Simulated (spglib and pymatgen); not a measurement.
## CaH2: a form to analyse

Space group Cmcm (No. 63); a = 3.7796 Å, b = 6.6571 Å, c = 5.3460 Å, α = 90.00°, β = 90.00°, γ = 90.00°

| atom | site | symmetry | x | y | z |
|---|---|---|---|---|---|
| Ca | 4c | m2m | 0.0000 | 0.1622 | 0.2500 |
| H | 4c | m2m | 0.0000 | 0.1689 | 0.7500 |
| H | 4b | 2/m.. | 0.0000 | 0.5000 | 0.0000 |

Q: List the spots of the zero-order Laue zone for the beam along [010].

A: one of each Friedel pair, out to 0.92 1/Å (kinematic intensities, thin crystal, no double diffraction; above 0.5 % of the strongest):

```json
[
 {"hkl": "002", "g (1/Å)": "0.374", "d (Å)": "2.673", "I (%)": "100"},
 {"hkl": "200", "g (1/Å)": "0.529", "d (Å)": "1.890", "I (%)": "68"},
 {"hkl": "202", "g (1/Å)": "0.648", "d (Å)": "1.543", "I (%)": "31"},
 {"hkl": "2 0 -2", "g (1/Å)": "0.648", "d (Å)": "1.543", "I (%)": "31"},
 {"hkl": "004", "g (1/Å)": "0.748", "d (Å)": "1.336", "I (%)": "29"},
 {"hkl": "204", "g (1/Å)": "0.916", "d (Å)": "1.091", "I (%)": "17"},
 {"hkl": "2 0 -4", "g (1/Å)": "0.916", "d (Å)": "1.091", "I (%)": "17"}
]
```

Coordinates from mp-1205322 of the Materials Project (computed, not measured). By spglib and pymatgen, symprec 0.01 Å.
